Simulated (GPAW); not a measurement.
# Screening of a field by Al2Se2 monolayer

How does Al2Se2 monolayer screen a perpendicular field?

Program: GPAW 26.7.0. Level of theory: GPAW, PAW setups; layer in a repeated cell with vacuum, relaxation of atoms and in-plane cell, in the first sound run; inputs show where later runs differ. Results are calculated unless marked as measured.

## (1) Set-up

The cell holds 4 atoms: 2 Se and 2 Al. Its edges and angles: a = 3.806 Å, b = 3.806 Å, c = 22.540 Å, α = 90.0°, β = 90.0°, γ = 120.0°. Vacuum lies along c.

## (2) Relaxation

Forces are removed first; all later runs use this geometry.

File run.py:

```python
import json
import numpy as np
from ase import Atoms
from ase.filters import FrechetCellFilter
from ase.optimize import BFGS
from gpaw import GPAW, PW

slab = Atoms(
    ['Se', 'Al', 'Al', 'Se'],
    positions=[
        [-0.00000, 2.19763, 9.00000],
        [0.00000, 0.00000, 10.06021],
        [0.00000, 0.00000, 12.48021],
        [-0.00000, 2.19763, 13.54041]],
    cell=[[3.8064, 0.0, 0.0], [-1.9032, 3.29644, 0.0], [0.0, 0.0, 22.5404]],
    pbc=[True, True, True])

slab.calc = GPAW(mode=PW(600), xc='PBE', kpts={'size': (9, 9, 1), 'gamma': True},
                 occupations={'name': 'fermi-dirac', 'width': 0.05}, nbands='200%',
                 convergence={'density': 1e-05}, maxiter=200,
                 symmetry={'tolerance': 1e-3}, txt='slab.txt')
result = {}
# The in-plane cell is free; stress needs a cell that repeats along all three vectors
path = []
opt = BFGS(FrechetCellFilter(slab, mask=[1, 1, 0, 0, 0, 1]), maxstep=0.2)
opt.attach(lambda: path.append((slab.get_potential_energy(), slab.positions.tolist(), slab.get_forces().tolist())))
result['relaxed'] = bool(opt.run(fmax=0.02, steps=45))
result['path'] = path
result['cell'] = slab.cell.tolist()
print('in-plane lattice', slab.cell.cellpar().round(4)[[0, 1, 5]])
energy = slab.get_potential_energy()
fermi = slab.calc.get_fermi_level()
v = slab.calc.get_electrostatic_potential().mean((0, 1)) - fermi
n = slab.calc.get_pseudo_density().mean((0, 1))
L = slab.cell[2, 2]
z = np.arange(len(v)) * L / len(v)
low, high = slab.positions[:, 2].min(), slab.positions[:, 2].max()
below, above = np.interp([low - 6.8, high + 6.8], z, v)
slopes = [np.interp(x, z, np.gradient(v, z)) for x in (low - 6.8, high + 6.8)]
eps = np.array([[slab.calc.get_eigenvalues(k, s) for k in range(len(slab.calc.get_ibz_k_points()))]
                for s in range(slab.calc.get_number_of_spins())]) - fermi
top, bottom = eps[eps < 0].max(), eps[eps > 0].min()
dipole = slab.get_dipole_moment()[2]
print(f'energy {energy:.4f} eV, Fermi level {fermi:.4f} eV, dipole {dipole:.5f} e A')
print(f'potential 6.8 A off the faces, from the Fermi level: lower {below:.4f} eV, upper {above:.4f} eV')
print(f'slope of the potential there: lower {slopes[0]:.5f}, upper {slopes[1]:.5f} eV/A')
print(f'nearest levels on the mesh: {top:.4f} and {bottom:.4f} eV')
print('magnetic moment', round(slab.get_magnetic_moment(), 3))
result.update(energy=energy, fermi=fermi, dipole=dipole, below=below, above=above, slopes=slopes, edges=[top, bottom],
              z=z.tolist(), v=v.tolist(), n=n.tolist(), positions=slab.positions.tolist(),
              forces=slab.get_forces(apply_constraint=False).tolist(), moments=slab.get_magnetic_moments().tolist())
json.dump(result, open('result.json', 'w'))
```

Run with:

```
> OMP_NUM_THREADS=1 OPENBLAS_NUM_THREADS=1 python run.py
```

Log:

```text
Step          Energy          fmax
BFGS:    0      -17.143934        0.730422
BFGS:    1      -17.168773        0.694477
BFGS:    2      -17.280802        0.325836
BFGS:    3      -17.289928        0.195256
BFGS:    4      -17.294526        0.239912
BFGS:    5      -17.299648        0.258577
BFGS:    6      -17.305328        0.230006
BFGS:    7      -17.310031        0.200909
BFGS:    8      -17.313148        0.173519
BFGS:    9      -17.314549        0.082165
BFGS:   10      -17.314930        0.016713
in-plane lattice [  3.7765   3.7765 120.    ]
energy -17.3149 eV, Fermi level -1.4216 eV, dipole 0.00030 e A
potential 6.8 A off the faces, from the Fermi level: lower 4.7979 eV, upper 4.7975 eV
slope of the potential there: lower 0.00008, upper 0.00011 eV/A
nearest levels on the mesh: -1.0411 and 0.9984 eV
magnetic moment 0.0
```

Wall time 4.4 min (1 thread of Intel Xeon Platinum 8488C (Sapphire Rapids), shared host); peak memory 0.38 GiB.

Numbers from this step:

```
dipole along the normal                    : 2.97e-4 e·Å
levels nearest the Fermi level on the mesh : -1.041, 0.9984 eV from the Fermi level
```

The electrostatic potential energy of an electron (without an applied field's), less the Fermi level, planar mean by z:

z (Å), electrostatic potential energy of an electron (without an applied field's), less the Fermi level, planar mean (eV) and a bar from the least value:
```
        0        4.8 ##############################
        1        4.8 ##############################
        2        4.8 ##############################
        3        4.8 ##############################
        4        4.8 ##############################
        5        4.8 ##############################
        6        4.8 ##############################
        7        4.6 ##############################
        8        0.9 ########################
        9      -14.5 
       10       -8.8 #########
       11        1.5 #########################
       12       -2.5 ###################
       13       -7.8 ##########
       14      -10.7 ######
       15        3.8 ############################
       16        4.7 ##############################
       17        4.8 ##############################
       18        4.8 ##############################
       19        4.8 ##############################
       20        4.8 ##############################
       21        4.8 ##############################
       22        4.8 ##############################
```

The pseudo valence density, planar mean oscillates, so the rows of the table below give means over windows of 0.7 Å about each position, cut where the curve ends. Its maxima inside the range that stand out by 2 % of the span (Å: e/Å³): 8.45: 0.309, 9.16: 0.374, 13.38: 0.374, 14.09: 0.309. Its minima: 8.80: 0.191, 11.27: 0.0947, 13.74: 0.191.

Table of pseudo valence density, planar mean by z; means over each step:

| z (Å) | pseudo valence density, planar mean (e/Å³) |
| --- | --- |
| 4.55 | 9.5e-6 |
| 5.25 | 7.1e-5 |
| 5.95 | 5.4e-4 |
| 6.65 | 0.00428 |
| 7.35 | 0.0342 |
| 8.05 | 0.189 |
| 8.75 | 0.262 |
| 9.45 | 0.311 |
| 10.15 | 0.129 |
| 10.85 | 0.101 |
| 11.55 | 0.0985 |
| 12.25 | 0.116 |
| 12.95 | 0.274 |
| 13.65 | 0.276 |
| 14.35 | 0.227 |
| 15.05 | 0.0512 |
| 15.75 | 0.00658 |
| 16.45 | 8.2e-4 |
| 17.15 | 1.1e-4 |
| 17.85 | 1.4e-5 |

The relaxation lowered the energy of the cell by 0.171 eV (energies extrapolated to zero smearing; the optimiser's log prints free energies). The largest force left on a free atom is 0.017 eV/Å.

## (3) The slab's potential

The work function is the vacuum plateau of the electrostatic potential less the Fermi level; a dipole layer lets the two faces have plateaus of their own.

This step: GPAW, PAW setups; slab in vacuum (GPAW 26.7.0).

The cell differs from the one that the last finished run ended in (c 22.540 → 22.918 Å).

run.py, as its differences from that of step 2:

```diff
@@ -3,4 +3,2 @@
 from ase import Atoms
-from ase.filters import FrechetCellFilter
-from ase.optimize import BFGS
 from gpaw import GPAW, PW
@@ -10,22 +8,15 @@
     positions=[
-        [-0.00000, 2.19763, 9.00000],
-        [0.00000, 0.00000, 10.06021],
-        [0.00000, 0.00000, 12.48021],
-        [-0.00000, 2.19763, 13.54041]],
-    cell=[[3.8064, 0.0, 0.0], [-1.9032, 3.29644, 0.0], [0.0, 0.0, 22.5404]],
-    pbc=[True, True, True])
+        [-0.00000, 2.18037, 9.00000],
+        [0.00000, -0.00000, 10.16727],
+        [0.00000, -0.00000, 12.75082],
+        [-0.00000, 2.18037, 13.91808]],
+    cell=[[3.77651, 0.0, 0.0], [-1.88825, 3.27055, 0.0], [0.0, 0.0, 22.9181]],
+    pbc=[True, True, False])
 
-slab.calc = GPAW(mode=PW(600), xc='PBE', kpts={'size': (9, 9, 1), 'gamma': True},
+slab.calc = GPAW(mode=PW(400), xc='PBE', kpts={'size': (9, 9, 1), 'gamma': True},
                  occupations={'name': 'fermi-dirac', 'width': 0.05}, nbands='200%',
                  convergence={'density': 1e-05}, maxiter=200,
+                 poissonsolver={'dipolelayer': 'xy'},
                  symmetry={'tolerance': 1e-3}, txt='slab.txt')
 result = {}
-# The in-plane cell is free; stress needs a cell that repeats along all three vectors
-path = []
-opt = BFGS(FrechetCellFilter(slab, mask=[1, 1, 0, 0, 0, 1]), maxstep=0.2)
-opt.attach(lambda: path.append((slab.get_potential_energy(), slab.positions.tolist(), slab.get_forces().tolist())))
-result['relaxed'] = bool(opt.run(fmax=0.02, steps=45))
-result['path'] = path
-result['cell'] = slab.cell.tolist()
-print('in-plane lattice', slab.cell.cellpar().round(4)[[0, 1, 5]])
 energy = slab.get_potential_energy()
```

Log:

```text
energy -17.2958 eV, Fermi level -1.4825 eV, dipole -0.00002 e A
potential 6.8 A off the faces, from the Fermi level: lower 4.8019 eV, upper 4.8045 eV
slope of the potential there: lower -0.00002, upper 0.00002 eV/A
nearest levels on the mesh: -1.0366 and 1.0034 eV
magnetic moment 0.0
```

Elapsed: 16 s, on 1 thread; peak memory 0.2 GiB.

Numbers from this step:

```yaml
dipole_along_the_normal: -2.39e-5 e·Å
levels_nearest_the_fermi_level_on_the_mesh: -1.037, 1.003 eV from the Fermi level
upper_work_function: 4.805 eV
lower_work_function: 4.802 eV
upper_ionisation_energy: 5.841 eV
```

Electrostatic potential energy of an electron (without an applied field's), less the Fermi level, planar mean against z:

| z (Å) | electrostatic potential energy of an electron (without an applied field's), less the Fermi level, planar mean (eV) |
| --- | --- |
| 0.0 | 4.80 |
| 0.5 | 4.80 |
| 1.0 | 4.80 |
| 1.5 | 4.80 |
| 2.0 | 4.80 |
| 2.5 | 4.80 |
| 3.0 | 4.80 |
| 3.5 | 4.80 |
| 4.0 | 4.80 |
| 4.5 | 4.80 |
| 5.0 | 4.80 |
| 5.5 | 4.80 |
| 6.0 | 4.80 |
| 6.5 | 4.77 |
| 7.0 | 4.69 |
| 7.5 | 4.29 |
| 8.0 | 2.55 |
| 8.5 | -4.32 |
| 9.0 | -16.0 |
| 9.5 | -8.99 |
| 10.0 | -8.72 |
| 10.5 | -5.67 |
| 11.0 | 0.296 |
| 11.5 | 2.11 |
| 12.0 | -0.408 |
| 12.5 | -6.76 |
| 13.0 | -8.39 |
| 13.5 | -10.1 |
| 14.0 | -15.3 |
| 14.5 | -2.57 |
| 15.0 | 3.04 |
| 15.5 | 4.41 |
| 16.0 | 4.71 |
| 16.5 | 4.78 |
| 17.0 | 4.80 |
| 17.5 | 4.80 |
| 18.0 | 4.80 |
| 18.5 | 4.80 |
| 19.0 | 4.80 |
| 19.5 | 4.80 |
| 20.0 | 4.80 |
| 20.5 | 4.80 |
| 21.0 | 4.80 |
| 21.5 | 4.80 |
| 22.0 | 4.80 |
| 22.5 | 4.80 |

The pseudo valence density, planar mean oscillates, so the rows of the table below give means over windows of 0.64 Å about each position, cut where the curve ends. Its maxima inside the range that stand out by 2 % of the span (Å: e/Å³): 8.70: 0.299, 9.34: 0.371, 13.58: 0.371, 14.22: 0.299. Its minima: 8.91: 0.203, 11.46: 0.0947, 14.01: 0.203.

Table of pseudo valence density, planar mean by z; means over each step:

z (Å), pseudo valence density, planar mean (e/Å³) and a bar:
```
     4.80      0.000 
     5.44      0.000 
     6.08      0.000 
     6.72      0.003 
     7.36      0.020 ##
     8.00      0.116 ###########
     8.64      0.261 #########################
     9.28      0.309 ##############################
     9.92      0.228 ######################
    10.56      0.112 ###########
    11.20      0.098 ##########
    11.84      0.100 ##########
    12.48      0.119 ############
    13.12      0.268 ##########################
    13.76      0.287 ############################
    14.40      0.251 ########################
    15.04      0.087 ########
    15.68      0.014 #
    16.32      0.002 
    16.96      0.000 
    17.60      0.000 
    18.24      0.000
```

The layer is gapped, so the Fermi level lies somewhere inside the gap, set by smearing and numerics, and these work functions are no property of the material; the band edges below the vacuum level are. The potential is flat to 1.8e-5 eV/Å where it is read, so the vacuum is wide enough.

## (4) Field on

A uniform field along the normal polarises the slab; the atoms stay fixed, so this is the electronic response alone.

run.py, as its differences from that of step 3:

```diff
@@ -4,2 +4,3 @@
 from gpaw import GPAW, PW
+from gpaw.external import ConstantElectricField
 
@@ -19,2 +20,3 @@
                  poissonsolver={'dipolelayer': 'xy'},
+                 external=ConstantElectricField(-0.2, [0, 0, 1]),
                  symmetry={'tolerance': 1e-3}, txt='slab.txt')
```

Log:

```text
energy -17.3050 eV, Fermi level -1.4866 eV, dipole -0.09207 e A
potential 6.8 A off the faces, from the Fermi level: lower 4.1338 eV, upper 5.4828 eV
slope of the potential there: lower -0.00000, upper 0.00003 eV/A
nearest levels on the mesh: -1.0342 and 1.0043 eV
magnetic moment 0.0
```

Elapsed: 45 s, on 1 thread; peak memory 0.29 GiB.

This step gave:

```yaml
dipole_along_the_normal: -0.09207 e·Å
levels_nearest_the_fermi_level_on_the_mesh: -1.034, 1.004 eV from the Fermi level
potential_below_the_slab_the_applied_field_s_own_ramp_left_out: 4.134 eV from the Fermi level
potential_above_the_slab_the_applied_field_s_own_ramp_left_out: 5.483 eV from the Fermi level
```

Table of electrostatic potential energy of an electron (without an applied field's), less the Fermi level, planar mean by z:

| z (Å) | electrostatic potential energy of an electron (without an applied field's), less the Fermi level, planar mean (eV) |
| --- | --- |
| 0 | 4.81 |
| 1 | 4.13 |
| 2 | 4.13 |
| 3 | 4.13 |
| 4 | 4.13 |
| 5 | 4.13 |
| 6 | 4.13 |
| 7 | 4.03 |
| 8 | 1.95 |
| 9 | -16.5 |
| 10 | -8.97 |
| 11 | 0.217 |
| 12 | -0.311 |
| 13 | -8.13 |
| 14 | -14.9 |
| 15 | 3.65 |
| 16 | 5.38 |
| 17 | 5.48 |
| 18 | 5.48 |
| 19 | 5.48 |
| 20 | 5.48 |
| 21 | 5.48 |
| 22 | 5.48 |

Force by atom:

| atom | x (eV/Å) | y (eV/Å) | z (eV/Å) | size |
| --- | --- | --- | --- | --- |
| Se1 | 0.0000 | 0.0000 | 0.0291 | 0.0291 |
| Al2 | 0.0000 | 0.0000 | -0.0536 | 0.0536 |
| Al3 | 0.0000 | 0.0000 | -0.0169 | 0.0169 |
| Se4 | 0.0000 | 0.0000 | 0.0414 | 0.0414 |

The dipole is now -0.0921 e Å, against -2.4e-5 in the run without a field.

## (5) In a field

run.py, as its differences from that of step 4:

```diff
@@ -20,3 +20,3 @@
                  poissonsolver={'dipolelayer': 'xy'},
-                 external=ConstantElectricField(-0.2, [0, 0, 1]),
+                 external=ConstantElectricField(-0.1, [0, 0, 1]),
                  symmetry={'tolerance': 1e-3}, txt='slab.txt')
```

Log:

```text
energy -17.2981 eV, Fermi level -1.4871 eV, dipole -0.04603 e A
potential 6.8 A off the faces, from the Fermi level: lower 4.4708 eV, upper 5.1452 eV
slope of the potential there: lower -0.00001, upper 0.00003 eV/A
nearest levels on the mesh: -1.0324 and 1.0072 eV
magnetic moment 0.0
```

Elapsed: 46 s, on 1 thread; peak memory 0.29 GiB.

Numbers from this step:

```
dipole along the normal                                         : -0.04603 e·Å
levels nearest the Fermi level on the mesh                      : -1.032, 1.007 eV from the Fermi level
potential below the slab, the applied field's own ramp left out : 4.471 eV from the Fermi level
potential above the slab, the applied field's own ramp left out : 5.145 eV from the Fermi level
```

Table of electrostatic potential energy of an electron (without an applied field's), less the Fermi level, planar mean by z:

| z (Å) | electrostatic potential energy of an electron (without an applied field's), less the Fermi level, planar mean (eV) |
| --- | --- |
| 0 | 4.81 |
| 1 | 4.47 |
| 2 | 4.47 |
| 3 | 4.47 |
| 4 | 4.47 |
| 5 | 4.47 |
| 6 | 4.46 |
| 7 | 4.36 |
| 8 | 2.26 |
| 9 | -16.3 |
| 10 | -8.84 |
| 11 | 0.260 |
| 12 | -0.356 |
| 13 | -8.26 |
| 14 | -15.1 |
| 15 | 3.35 |
| 16 | 5.05 |
| 17 | 5.14 |
| 18 | 5.14 |
| 19 | 5.15 |
| 20 | 5.15 |
| 21 | 5.15 |
| 22 | 5.15 |

The dipole is now -0.0460 e Å, against -2.4e-5 in the run without a field.

## (6) In a field

run.py, as its differences from that of step 5:

```diff
@@ -20,3 +20,3 @@
                  poissonsolver={'dipolelayer': 'xy'},
-                 external=ConstantElectricField(-0.1, [0, 0, 1]),
+                 external=ConstantElectricField(-0.05, [0, 0, 1]),
                  symmetry={'tolerance': 1e-3}, txt='slab.txt')
```

Log:

```text
energy -17.2964 eV, Fermi level -1.4831 eV, dipole -0.02301 e A
potential 6.8 A off the faces, from the Fermi level: lower 4.6353 eV, upper 4.9725 eV
slope of the potential there: lower -0.00001, upper 0.00002 eV/A
nearest levels on the mesh: -1.0361 and 1.0038 eV
magnetic moment 0.0
```

Elapsed: 46 s, on 1 thread; peak memory 0.29 GiB.

## (7) Field on

run.py, as its differences from that of step 6:

```diff
@@ -20,3 +20,3 @@
                  poissonsolver={'dipolelayer': 'xy'},
-                 external=ConstantElectricField(-0.05, [0, 0, 1]),
+                 external=ConstantElectricField(0.05, [0, 0, 1]),
                  symmetry={'tolerance': 1e-3}, txt='slab.txt')
```

Log:

```text
energy -17.2964 eV, Fermi level -1.4831 eV, dipole 0.02302 e A
potential 6.8 A off the faces, from the Fermi level: lower 4.9725 eV, upper 4.6353 eV
slope of the potential there: lower -0.00002, upper 0.00001 eV/A
nearest levels on the mesh: -1.0360 and 1.0039 eV
magnetic moment 0.0
```

Elapsed: 47 s, on 1 thread; peak memory 0.29 GiB.

Table of electrostatic potential energy of an electron (without an applied field's), less the Fermi level, planar mean by z:

| z (Å) | electrostatic potential energy of an electron (without an applied field's), less the Fermi level, planar mean (eV) |
| --- | --- |
| 0.0 | 4.80 |
| 0.5 | 4.97 |
| 1.0 | 4.97 |
| 1.5 | 4.97 |
| 2.0 | 4.97 |
| 2.5 | 4.97 |
| 3.0 | 4.97 |
| 3.5 | 4.97 |
| 4.0 | 4.97 |
| 4.5 | 4.97 |
| 5.0 | 4.97 |
| 5.5 | 4.97 |
| 6.0 | 4.97 |
| 6.5 | 4.94 |
| 7.0 | 4.85 |
| 7.5 | 4.45 |
| 8.0 | 2.70 |
| 8.5 | -4.19 |
| 9.0 | -15.9 |
| 9.5 | -8.90 |
| 10.0 | -8.66 |
| 10.5 | -5.63 |
| 11.0 | 0.317 |
| 11.5 | 2.10 |
| 12.0 | -0.431 |
| 12.5 | -6.81 |
| 13.0 | -8.46 |
| 13.5 | -10.2 |
| 14.0 | -15.4 |
| 14.5 | -2.71 |
| 15.0 | 2.88 |
| 15.5 | 4.24 |
| 16.0 | 4.55 |
| 16.5 | 4.61 |
| 17.0 | 4.63 |
| 17.5 | 4.63 |
| 18.0 | 4.63 |
| 18.5 | 4.64 |
| 19.0 | 4.64 |
| 19.5 | 4.64 |
| 20.0 | 4.64 |
| 20.5 | 4.64 |
| 21.0 | 4.64 |
| 21.5 | 4.64 |
| 22.0 | 4.64 |
| 22.5 | 4.64 |

## (8) In a field

run.py, as its differences from that of step 7:

```diff
@@ -20,3 +20,3 @@
                  poissonsolver={'dipolelayer': 'xy'},
-                 external=ConstantElectricField(0.05, [0, 0, 1]),
+                 external=ConstantElectricField(0.1, [0, 0, 1]),
                  symmetry={'tolerance': 1e-3}, txt='slab.txt')
```

Log:

```text
energy -17.2981 eV, Fermi level -1.4871 eV, dipole 0.04603 e A
potential 6.8 A off the faces, from the Fermi level: lower 5.1453 eV, upper 4.4708 eV
slope of the potential there: lower -0.00003, upper 0.00001 eV/A
nearest levels on the mesh: -1.0324 and 1.0072 eV
magnetic moment 0.0
```

Wall time 48 s (1 thread); peak memory 0.29 GiB.

The dipole is now 0.0460 e Å, against -2.4e-5 in the run without a field.

(Continued in part 2 of 2.)

[Logs are printed without paths, hosts, clocks, repeated set-up lines and the standing remarks that a program may print on its own settings, such as how far it seeks lower states.]

[Hosts, paths, dates, database ids (printed as entryN), source tags and the programs' standing remarks are cut or masked in the printed files.]
